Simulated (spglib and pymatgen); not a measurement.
**Sm3Lu: a form to analyse**

```
CELL_PARAMETERS angstrom
      7.33024     0.00000     0.00000
     -3.66512     6.34817     0.00000
      0.00000     0.00000     5.70536
ATOMIC_POSITIONS crystal
  Sm 0.33662 0.16831 0.75000
  Sm 0.66338 0.83169 0.25000
  Sm 0.16831 0.33662 0.25000
  Sm 0.83169 0.66338 0.75000
  Sm 0.83169 0.16831 0.75000
  Sm 0.16831 0.83169 0.25000
  Lu 0.66667 0.33333 0.25000
  Lu 0.33333 0.66667 0.75000
```

Question: Compute the reciprocal basis b1, b2, b3 (a_i·b_j = 2π δ_ij).

Answer: rows in 1/Å:
```
0.8572  0.4949  0.0000
0.0000  0.9898  0.0000
0.0000  0.0000  1.1013
```

Zone volume 0.9343 Å⁻³.

Question: Reduce the Γ-centred 4×4×4 Monkhorst–Pack mesh by symmetry and time reversal: how many points are left?

Answer: 12 of 64.

The structure is the DFT-relaxed one (GGA, GGA+U or r2SCAN) of Materials Project entry mp-1187028. Analysis: spglib and pymatgen, 0.01 Å.
